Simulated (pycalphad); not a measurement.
All values are pycalphad results on the COST 507 light-alloy database (1999) (1 atm), not direct measurements. The database dates from 1999; later assessments differ in places, in temperatures and in the compounds included. Kinetics are ignored, which matters at the lower temperatures.

Molar enthalpy of Al-0.44Cu (at.%) in equilibrium (SER reference):

| T (°C) | H (kJ/mol) | phases |
|---|---|---|
| 827 | 33.98 | liquid |
| 777 | 32.40 | liquid |
| 727 | 30.81 | liquid |
| 702 | 30.02 | liquid |
| 677 | 29.23 | liquid |
| 627 | 16.94 | fcc |
| 602 | 16.12 | fcc |
| 577 | 15.32 | fcc |
| 527 | 13.75 | fcc |
| 477 | 12.24 | fcc |
| 427 | 10.75 | fcc |
| 377 | 9.31 | fcc |
| 327 | 7.83 | fcc + ALCU_THETA |
| 277 | 6.40 | fcc + ALCU_THETA |
| 227 | 5.01 | fcc + ALCU_THETA |
| 177 | 3.66 | fcc + ALCU_THETA |
| 127 | 2.35 | fcc + ALCU_THETA |

Cooling from 677 °C to 627 °C, across the freezing range, releases 12.3 kJ/mol, or 453 J/g. The slope is 32 J/(mol K) in the liquid and 33 J/(mol K) just below the solidus, where it includes any heat of precipitation. Liquidus 658 °C, solidus 633 °C. Changes were sought between steps of 25 K, so a narrower field can be missed.

Database names, with the compositions (at.%) that they take in these runs: ALCU_THETA: Al 67 Cu 33.
